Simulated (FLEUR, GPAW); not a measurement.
A FLEUR input for a self-consistent single point of a sheet of SnSe2 (3 atoms in the cell) (DFT, PBE, all-electron FLAPW (FLEUR, film geometry), scalar-relativistic valence):

Input of the input generator:

```
SnSe2 sheet
&input film=t /
7.2045111387 -0.0000005208 0.0000000000
-3.6022551183 6.2392899283 0.0000000000
0.0000000000 0.0000000000 14.5904197422 11.5904197422
1.0
1.0 1.0 1.0

3
50 -0.0008990000 -0.0131230000 0.0684406662
34 0.3357190000 0.6753390000 2.7952098711
34 0.6651800000 0.3377840000 -2.7952098711

&comp jspins=1 /
&kpt div1=5 div2=5 div3=1 /
&end /
```

```xml
<?xml version="1.0" encoding="UTF-8" standalone="no"?>
<fleurInput fleurInputVersion="0.39">
   <comment>
      SnSe2 sheet                                                                                         
   </comment>
   <calculationSetup>
      <cutoffs Kmax="3.5" Gmax="14.0" GmaxXC="14.0" numbands="0"/>
      <scfLoop itmax="60" minDistance="0.00001" maxIterBroyd="40" imix="Anderson" alpha="0.05" precondParam="0.8" spinf="2.0"/>
      <coreElectrons ctail="T" frcor="F" kcrel="0" coretail_lmax="0"/>
      <xcFunctional name="pbe" relativisticCorrections="F"/>
      <magnetism jspins="1"/>
      <soc l_soc="F" theta="0.0" phi="0.0" spav="F"/>
      <expertModes spex="0" secvar="F"/>
      <geometryOptimization l_f="T" forcealpha="1.0" forcemix="BFGS" epsdisp="0.00001" epsforce="0.00001"/>
      <ldaU l_linMix="F" mixParam="0.05" spinf="1.0"/>
   </calculationSetup>
   <cell>
      <bzIntegration valenceElectrons="46.0" mode="gauss" fermiSmearingEnergy="0.00367493">
         <kPointListSelection listName="default-1"/>
         <!-- k-points included here -->
         <xi:include xmlns:xi="http://www.w3.org/2001/XInclude" href="kpts.xml"> </xi:include>
      </bzIntegration>
      <!-- symmetry operations included here -->
      <xi:include xmlns:xi="http://www.w3.org/2001/XInclude" href="sym.xml"> </xi:include>
      <filmLattice scale="1.0" dVac="11.4300" dTilda="13.9300">
         <bravaisMatrixFilm>
            <row-1>    7.2045111387000000    -0.0000005208000000</row-1>
            <row-2>   -3.6022551183000000     6.2392899282999998</row-2>
         </bravaisMatrixFilm>
         <vacuumEnergyParameters vacuum="1" spinUp="-.25" spinDown="-.25"/>
         <vacuumEnergyParameters vacuum="2" spinUp="-.25" spinDown="-.25"/>
      </filmLattice>
   </cell>
   <atomSpecies>
      <species name="Tin (Sn)" element="Sn" atomicNumber="50">
         <mtSphere radius="2.22" gridPoints="767" logIncrement="0.017"/>
         <atomicCutoffs lmax="8" lnonsphr="6"/>
         <electronConfig flipSpins="F">
            <coreConfig>(1s1/2) (2s1/2) (2p1/2) (2p3/2) (3s1/2) (3p1/2) (3p3/2) (4s1/2) (3d3/2) (3d5/2) (4p1/2) (4p3/2)</coreConfig>
            <valenceConfig>(5s1/2) (4d3/2) (4d5/2) (5p1/2) (5p3/2)</valenceConfig>
            <stateOccupation state="(5p1/2)" spinUp="0.3333333333333" spinDown="0.3333333333333"/>
            <stateOccupation state="(5p3/2)" spinUp="0.6666666666667" spinDown="0.6666666666667"/>
         </electronConfig>
         <energyParameters s="5" p="5" d="5" f="4"/>
         <lo type="SCLO" l="2" n="4" eDeriv="0"/>
      </species>
      <species name="Selenium (Se)" element="Se" atomicNumber="34">
         <mtSphere radius="2.22" gridPoints="767" logIncrement="0.016"/>
         <atomicCutoffs lmax="8" lnonsphr="6"/>
         <electronConfig flipSpins="F">
            <coreConfig>(1s1/2) (2s1/2) (2p1/2) (2p3/2) (3s1/2) (3p1/2) (3p3/2)</coreConfig>
            <valenceConfig>(4s1/2) (3d3/2) (3d5/2) (4p1/2) (4p3/2)</valenceConfig>
            <stateOccupation state="(4p1/2)" spinUp="0.6666666666667" spinDown="0.6666666666667"/>
            <stateOccupation state="(4p3/2)" spinUp="1.3333333333333" spinDown="1.3333333333333"/>
         </electronConfig>
         <energyParameters s="4" p="4" d="3" f="4"/>
         <lo type="HELO" l="2" n="4" eDeriv="0"/>
      </species>
   </atomSpecies>
   <atomGroups>
      <atomGroup species="Tin (Sn)">
         <filmPos label="                   1">-.0008990000 -.0131230000 .0684406662</filmPos>
         <force calculate="T" relaxXYZ="TTT"/>
      </atomGroup>
      <atomGroup species="Selenium (Se)">
         <filmPos label="                   2">.3357190000 -.3246610000 2.7952098711</filmPos>
         <force calculate="T" relaxXYZ="TTT"/>
      </atomGroup>
      <atomGroup species="Selenium (Se)">
         <filmPos label="                   3">-.3348200000 .3377840000 -2.7952098711</filmPos>
         <force calculate="T" relaxXYZ="TTT"/>
      </atomGroup>
   </atomGroups>
   <output dos="F" band="F" slice="F">
      <checks vchk="F" cdinf="F"/>
      <bandDOS minEnergy="-.5*Htr" maxEnergy="0.5*Htr" sigma="0.015" storeEVData="T"/>
      <vacuumDOS vacdos="F" integ="F" star="F" nstars="0" locx1="0.0" locy1="0.0" locx2="0.0" locy2="0.0" nstm="0" tworkf="0.0"/>
      <unfoldingBand unfoldBand="F" supercellX="1" supercellY="1" supercellZ="1"/>
      <plotting iplot="0" polar="F">
         <plot TwoD="T" vec1="  1.0  0.0  0.0" vec2="  0.0  1.0  0.0" vec3="  0.0  0.0  1.0" zero="  0.0  0.0 -0.5" file="plot"/>
      </plotting>
      <chargeDensitySlicing numkpt="0" minEigenval="0.0" maxEigenval="0.0" nnne="0" pallst="F"/>
      <specialOutput eonly="F"/>
      <magneticCircularDichroism mcd="F" energyLo="-10.0" energyUp="0.0"/>
   </output>
  <!-- We include the file relax.xml here to enable relaxations (see documentation) -->
  <xi:include xmlns:xi="http://www.w3.org/2001/XInclude" href="relax.xml"> <xi:fallback/> </xi:include>
</fleurInput>
```

Q: Translate this input to GPAW.

A: This is the input that was run; spellings and numerical settings could be chosen otherwise.

```python
from ase import Atoms
from ase.units import GPa
from gpaw import GPAW, PW

atoms = Atoms(['Sn', 'Se', 'Se'],
              cell=[[3.812463, 0.000000, 0.000000],
                    [-1.906231, 3.301690, 0.000000],
                    [0.000000, 0.000000, 17.099736]],
              scaled_positions=[[-0.000899, -0.013123, 0.501412],
                                [0.335719, 0.675339, 0.585796],
                                [0.665180, 0.337784, 0.412792]],
              pbc=True)

calc = GPAW(mode=PW(550),
            xc='PBE',
            kpts=(5, 5, 1),
            occupations={'name': 'methfessel-paxton', 'width': 0.1, 'order': 0},
            nbands=-11,
            convergence={'density': 1e-05, 'energy': 1e-05},
            symmetry={'symmorphic': False, 'tolerance': 0.0005},
            maxiter=150)

atoms.calc = calc

energy = atoms.get_potential_energy()
print('Energy (eV):', round(energy, 6))
forces = atoms.get_forces()
print('Forces (eV/Ang):')
print(forces.round(5))
stress = atoms.get_stress()
print('Stress (GPa, Voigt):', (stress / GPa).round(4))
```

Basis, cutoffs, solver keys and any potentials are the target program's own. This input uses DFT PBE, plane waves, GPAW PAW datasets PBE (gpaw-data 1.0.1).

The starting cell was generated: these elements placed on a structure prototype, without a prior relaxation; it need not be a known phase or ordering of this composition. Its atoms were displaced at random.
